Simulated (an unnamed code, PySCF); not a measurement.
Series formyl-X, proton added: substituent effects on one reactive site. All species are isolated molecules in the gas phase. One relaxed conformer stands for each flexible species; it need not be the lowest. The site is fixed along the series; a substituent can offer a better one. Strings in code marks are SMILES.

Quantity: vertical ionisation energy (energy after one electron is removed minus that of the parent at the parent's geometry), in eV. The restricted reference of `[H]/[O+]=C\C=O` is unstable towards unrestricted orbitals.

Level 1: frozen-core CCSD(T)/cc-pVTZ // TPSSh-D3(BJ)/def2-TZVP (unnamed code)
Level 2: PBE-D3(BJ)/def2-TZVP // TPSSh-D3(BJ)/def2-TZVP (PySCF)
Level 3: TPSSh-D3(BJ)/def2-TZVP (PySCF)
Level 4: minus the HOMO energy of HF/STO-3G // TPSSh-D3(BJ)/def2-TZVP (PySCF)

```csv
species,level 1,level 2,level 3,level 4
`[H]/[O+]=C\C=O` (O–C–C–O torsion 180°),17.30,17.14,17.15,___
`[H]/[O+]=C\[SeH]` (O–C–Se–H torsion 0°),16.72,16.79,16.79,15.52
`[H]/[O+]=C\C#C`,17.78,___,17.59,___
`[H]/[O+]=C/C=C` (C–C–C–O torsion 180°),17.04,17.14,___,15.89
`[H]/[O+]=C/SC` (C–S–C–O torsion 0°),16.44,16.28,___,15.14
```

Q: What belongs in the gaps?

A: 
- `[H]/[O+]=C\C=O` (O–C–C–O torsion 180°), level 4: 17.41
- `[H]/[O+]=C\C#C`, level 2: 17.73
- `[H]/[O+]=C\C#C`, level 4: 16.99
- `[H]/[O+]=C/C=C` (C–C–C–O torsion 180°), level 3: 16.96
- `[H]/[O+]=C/SC` (C–S–C–O torsion 0°), level 3: 16.32
